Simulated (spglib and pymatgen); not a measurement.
Space group P4/nmm, origin choice 1 (No. 129); a = 4.2956 Å, b = 4.2956 Å, c = 10.5325 Å, α = 90.00°, β = 90.00°, γ = 90.00°

```csv
atom,site,symmetry,x,y,z
Tb,2c,4mm,0.0000,0.5000,0.2495
Al,2b,-4m2,0.5000,0.5000,0.5000
Al,2c,4mm,0.5000,0.0000,0.1329
Au,2a,-4m2,0.0000,0.0000,0.0000
Au,2c,4mm,0.5000,0.0000,0.3664
```

### Question
Describe the stacking of atomic layers parallel to (001) and the surface mesh of an ideal cut.

### Answer
Surface mesh 4.296 Å × 4.296 Å, angle 90.0°, area 18.45 Å². The stacking repeats (up to a lateral shift) every 10.533 Å. Layers (atoms within 0.1 Å grouped), per mesh:

```tsv
layer	height (Å)	atoms	gap to next (Å)
1	0.00	Au	1.23
2	1.23	Tb	1.23
3	2.46	Al	1.40
4	3.86	Au2	1.40
5	5.26	Al	1.23
6	6.49	Tb	1.23
7	7.72	Au	1.41
8	9.13	Al2	1.41
```

Coordinates from mp-1078833 of the Materials Project (computed, not measured). Worked out with spglib and pymatgen to 0.01 Å.
